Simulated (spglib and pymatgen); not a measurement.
This cell was written in a non-standard basis with a shifted origin.

```
YbPrSe3
1.0
    2.07271     7.26731     9.30086
    0.00000     0.00000     9.30086
    0.00000   -14.53462     0.00000
Pr Se Yb
2 6 2
Direct
  0.33464   0.38380   0.25793
  0.33464   0.88380   0.75579
  0.33464   0.70877   0.14750
  0.33464   0.05883   0.14750
  0.33464   0.38380   0.61572
  0.33464   0.88380   0.39800
  0.33464   0.55883   0.86622
  0.33464   0.20877   0.86622
  0.33464   0.13380   0.50686
  0.33464   0.63380   0.50686
```

Problem. Reduce this cell to its standard setting and name the space group.

Solution. Orthorhombic, point group mmm, Pearson symbol oS20; the primitive cell holds 10 atoms. Sites, in one of the equivalent choices of origin:

Space group Cmcm (No. 63); a = 4.1454 Å, b = 14.5346 Å, c = 9.3009 Å, α = β = γ = 90.00°

| atom | site | symmetry | x | y | z |
|---|---|---|---|---|---|
| Yb | 4a | 2/m.. | 0.0000 | 0.0000 | 0.0000 |
| Pr | 4c | m2m | 0.0000 | 0.2489 | 0.2500 |
| Se | 4c | m2m | 0.0000 | 0.1089 | 0.7500 |
| Se | 8f | m.. | 0.0000 | 0.6406 | 0.0750 |

Structure: Materials Project mp-11786, relaxed with DFT. By spglib and pymatgen, symprec 0.01 Å.
